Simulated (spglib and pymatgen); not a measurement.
Space group Cmmm (No. 65); a = 11.633 Å, b = 11.930 Å, c = 3.825 Å, α = 90.00°, β = 90.00°, γ = 90.00°

```json
[
 {"atom": "Tm", "site": "4j", "symmetry": "m2m", "x": "0.5000", "y": "0.3136", "z": "0.5000"},
 {"atom": "Tm", "site": "4h", "symmetry": "2mm", "x": "0.1515", "y": "0.5000", "z": "0.5000"},
 {"atom": "Ni", "site": "4f", "symmetry": "..2/m", "x": "0.2500", "y": "0.2500", "z": "0.5000"},
 {"atom": "Ni", "site": "2a", "symmetry": "mmm", "x": "0.0000", "y": "0.0000", "z": "0.0000"},
 {"atom": "Ni", "site": "8p", "symmetry": "..m", "x": "0.1070", "y": "0.3231", "z": "0.0000"},
 {"atom": "Ni", "site": "8p", "symmetry": "..m", "x": "0.1832", "y": "0.1080", "z": "0.0000"},
 {"atom": "Ni", "site": "4h", "symmetry": "2mm", "x": "0.3759", "y": "0.5000", "z": "0.5000"},
 {"atom": "C", "site": "4i", "symmetry": "m2m", "x": "0.0000", "y": "0.4432", "z": "0.0000"},
 {"atom": "C", "site": "4e", "symmetry": "..2/m", "x": "0.2500", "y": "0.2500", "z": "0.0000"}
]
```

Task: Which lines does a powder of this crystal give with Ag Kα radiation (λ = 0.560885 Å)?

Result: Simulated powder pattern, Ag Kα, λ = 0.560885 Å (kinematic, ideal powder, no thermal factors, no anomalous dispersion; the 30 strongest lines at most, above 1 %, up to 2θ = 30°):

```
2θ (°)  d (Å)  I/Imax (%)          hkl
------  -----  ----------  -----------
7.72    4.164         8.2        (220)
8.41    3.825         9.7        (001)
8.55    3.763         9.3        (130)
8.72    3.688          14        (310)
10.79   2.982         8.8        (040)
11.43   2.817          13        (221)
12.00   2.682          76        (131)
12.13   2.655          41  (311)+(240)
12.32   2.614          29        (420)
13.70   2.352          44        (041)
14.11   2.284         7.9        (510)
14.78   2.180          21        (241)
14.93   2.158         100        (421)
15.87   2.032          41        (350)
16.06   2.008          23        (530)
16.17   1.994          13        (151)
16.22   1.988          11        (060)
16.86   1.913          47        (002)
17.14   1.881         9.2        (260)
17.64   1.829          14        (441)
20.94   1.544          14        (422)
22.39   1.445         8.7  (280)+(371)
22.73   1.423          13        (731)
23.23   1.393          27        (352)
23.37   1.385          15        (532)
24.82   1.305          18        (661)
25.85   1.254          16        (481)
26.03   1.245          11  (191)+(462)
28.16   1.153         8.1        (282)
28.33   1.146          14        (423)
```

Structure: Materials Project mp-1191950, relaxed with DFT. Analysis: spglib and pymatgen, 0.01 Å.
